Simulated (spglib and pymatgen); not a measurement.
Space group Cmcm (No. 63); a = 6.8342 Å, b = 10.7955 Å, c = 5.6590 Å, α = β = γ = 90.00°

```tsv
atom	site	symmetry	x	y	z
Ba	4c	m2m	0.0000	0.6514	0.2500
Pd	4a	2/m..	0.0000	0.0000	0.0000
S	8g	..m	0.2645	0.4057	0.2500
```

Task: What layers does a cut along (100) meet, and what is the surface unit cell?

Result: Surface mesh 5.659 Å × 10.795 Å, angle 90.0°, area 61.09 Å². The stacking repeats (up to a lateral shift) every 3.417 Å. Layers (atoms within 0.1 Å grouped), per mesh:

```csv
layer,height (Å),atoms,gap to next (Å)
1,0.00,Ba2 Pd2,1.61
2,1.61,S2,0.20
3,1.81,S2,1.61
```

Structure: Materials Project mp-4009, relaxed with DFT. By spglib and pymatgen, symprec 0.01 Å.
